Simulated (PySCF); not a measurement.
Gas-phase reaction: 2 InF₃ + InH₃ → 3 HF + 3 InF

Computed with PySCF and rigid-rotor harmonic-oscillator thermochemistry at 1 bar. † marks an energy on the PBE0/def2-TZVP geometry and frequencies. MP2 freezes the core. All species are closed-shell singlets. In: scalar-relativistic def2 core potential, no spin-orbit coupling. InH₃: computed as isolated molecules; such fragments, hydroxides, amides, oligomers or adducts are transient or little studied in the gas. MP2 isn't extrapolated to the basis-set limit.

MP2/def2-TZVPP† gives ΔH°(298 K) = -211 kJ.

What do BLYP/def2-TZVP†, PBE0/def2-QZVP†, PBE0/def2-SVP† give?

BLYP/def2-TZVP†: -250 kJ; PBE0/def2-QZVP†: -190 kJ; PBE0/def2-SVP†: -164 kJ. For scale, ΔH°(298 K) is -211 kJ at this level, -142 kJ at ωB97M-V/def2-TZVP†, and runs from -413 to -75 kJ over the 18 levels computed.
